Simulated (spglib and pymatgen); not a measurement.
Space group P4/mcc (No. 124); a = 5.8018 Å, b = 5.8018 Å, c = 8.9839 Å, α = 90.00°, β = 90.00°, γ = 90.00°

```tsv
atom	site	symmetry	x	y	z
Sr	2a	422	0.0000	0.0000	0.2500
O	4h	4..	0.5000	0.5000	0.1812
O	16n	1	0.3492	0.1051	0.0712
```

All O atoms are moved by 0.15 Å along [100], the rest is kept.

Question: What space group results, and how do the sites split?

Answer: Orthorhombic, point group mm2 (order 4, from 16), Pearson symbol oP22. (No energy is implied.) Sites in one of the equivalent settings:

Space group Pma2 (No. 28); a = 8.9839 Å, b = 5.8018 Å, c = 5.8018 Å, α = 90.00°, β = 90.00°, γ = 90.00°

| atom | site | symmetry | x | y | z |
|---|---|---|---|---|---|
| Sr | 2a | ..2 | 0.0000 | 0.0000 | 0.0000 |
| O | 4d | 1 | 0.0688 | 0.5000 | 0.5259 |
| O | 4d | 1 | 0.1788 | 0.3492 | 0.1310 |
| O | 4d | 1 | 0.1788 | 0.6508 | 0.9208 |
| O | 4d | 1 | 0.1788 | 0.1051 | 0.6766 |
| O | 4d | 1 | 0.6788 | 0.1051 | 0.3751 |

Coordinates from mp-1179224 of the Materials Project (computed, not measured). Worked out with spglib and pymatgen to 0.01 Å.
